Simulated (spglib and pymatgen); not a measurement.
```cif
data_Re8Yb4
_chemical_formula_sum 'Yb4 Re8'
_space_group_name_H-M_alt 'P63/mmc'
_space_group_IT_number 194
_space_group_name_Hall '-P 6c 2c'
_cell_length_a 5.42671
_cell_length_b 5.42671
_cell_length_c 8.63709
_cell_angle_alpha 90.000
_cell_angle_beta 90.000
_cell_angle_gamma 120.000
loop_
_atom_site_label
_atom_site_type_symbol
_atom_site_symmetry_multiplicity
_atom_site_Wyckoff_symbol
_atom_site_fract_x
_atom_site_fract_y
_atom_site_fract_z
_atom_site_occupancy
Yb1 Yb 4 f 0.33333 0.66667 0.06225 1
Re1 Re 2 a 0.00000 0.00000 0.00000 1
Re2 Re 6 h 0.34606 0.17303 0.25000 1
```

List the strongest reflections for Cu Kα radiation (λ = 1.54184 Å).

Simulated powder pattern, Cu Kα, λ = 1.54184 Å (kinematic, ideal powder, no thermal factors, no anomalous dispersion; the 30 strongest lines at most, above 1 %, up to 2θ = 90°):

```tsv
2θ (°)	d (Å)	I/Imax (%)	hkl
18.88	4.700	5.2	(1 0 -1 0)
20.57	4.319	3.5	(0002)
21.53	4.128	4.5	(1 0 -1 1)
33.01	2.713	26	(1 1 -2 0)
36.60	2.455	65	(1 0 -1 3)
38.30	2.350	9.9	(2 0 -2 0)
39.21	2.298	100	(1 1 -2 2)
39.75	2.267	90	(2 0 -2 1)
41.84	2.159	20	(0004)
43.86	2.064	22	(2 0 -2 2)
46.27	1.962	11	(1 0 -1 4)
50.11	1.820	5.4	(2 0 -2 3)
51.44	1.776	3.0	(2 1 -3 0)
58.96	1.567	4.9	(3 0 -3 0)
61.32	1.512	24	(2 1 -3 3)
63.13	1.473	26	(3 0 -3 2)
64.76	1.440	3.9	(0006)
67.27	1.392	32	(2 0 -2 5)
68.13	1.376	3.1	(1 0 -1 6)
68.39	1.372	12	(2 1 -3 4)
69.26	1.357	30	(2 2 -4 0)
77.00	1.238	1.6	(2 1 -3 5)
77.81	1.227	13	(2 0 -2 6)
80.48	1.193	3.0	(1 0 -1 7)
80.97	1.187	13	(3 1 -4 3)
82.93	1.164	11	(4 0 -4 1)
84.30	1.149	17	(2 2 -4 4)
85.69	1.134	3.4	(4 0 -4 2)
87.40	1.116	3.6	(3 1 -4 4)
89.77	1.092	3.7	(2 0 -2 7)
```

The structure is the DFT-relaxed one (GGA, GGA+U or r2SCAN) of Materials Project entry mp-1102695. Analysis: spglib and pymatgen, 0.01 Å.
